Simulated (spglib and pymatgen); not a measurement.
```yaml
crystal:
  lattice:
    - [4.06113, 0.00000, 0.00000]
    - [0.00000, 4.06113, 0.00000]
    - [0.00000, 0.00000, 7.30428]
  atoms:
    - { symbol: La, position: [0.00000, 0.50000, 0.30482] }
    - { symbol: La, position: [0.50000, 0.00000, 0.69518] }
    - { symbol: Co, position: [0.00000, 0.00000, 0.00000] }
    - { symbol: Co, position: [0.50000, 0.50000, 0.00000] }
    - { symbol: Si, position: [0.00000, 0.50000, 0.84600] }
    - { symbol: Si, position: [0.50000, 0.00000, 0.15400] }
```

Task: Compute the reciprocal basis b1, b2, b3 (a_i·b_j = 2π δ_ij).

Result: rows in 1/Å:
```
1.5472  0.0000  0.0000
0.0000  1.5472  0.0000
0.0000  0.0000  0.8602
```

Zone volume 2.059 Å⁻³.

Task: How many irreducible k-points remain of a Γ-centred 6×6×3 mesh, with time reversal?

Result: 20 of 108.

Structure: Materials Project mp-1018740, relaxed with DFT. Worked out with spglib and pymatgen to 0.01 Å.
